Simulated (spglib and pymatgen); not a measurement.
```cif
data_Cd16O56Ta16
_chemical_formula_sum 'Ta16 Cd16 O56'
_space_group_name_H-M_alt 'Fd-3m :1'
_space_group_IT_number 227
_space_group_name_Hall 'F 4d 2 3 -1d'
_cell_length_a 10.40946
_cell_length_b 10.40946
_cell_length_c 10.40946
_cell_angle_alpha 90.000
_cell_angle_beta 90.000
_cell_angle_gamma 90.000
loop_
_atom_site_label
_atom_site_type_symbol
_atom_site_symmetry_multiplicity
_atom_site_Wyckoff_symbol
_atom_site_fract_x
_atom_site_fract_y
_atom_site_fract_z
_atom_site_occupancy
Ta1 Ta 16 c 0.12500 0.12500 0.12500 1
Cd1 Cd 16 d 0.62500 0.62500 0.62500 1
O1 O 48 f 0.00000 0.00000 0.19285 1
O2 O 8 b 0.50000 0.50000 0.50000 1
```

Problem. Decompose the zone-centre vibrations into irreducible representations and say which are IR or Raman active.

Solution. Point group m-3m, 22 atoms in the primitive cell, 66 modes. Γ = A1g + Eg + 2T1g + 4T2g + 3A2u + 3Eu + 8T1u + 4T2u. Acoustic: T1u. IR active: 7T1u. Raman active: A1g + Eg + 4T2g. Silent: 2T1g + 3A2u + 3Eu + 4T2u. (Labels as in phonopy's character tables, standard setting.)

The structure is the DFT-relaxed one (GGA, GGA+U or r2SCAN) of Materials Project entry mp-5548. Worked out with spglib and pymatgen to 0.01 Å.
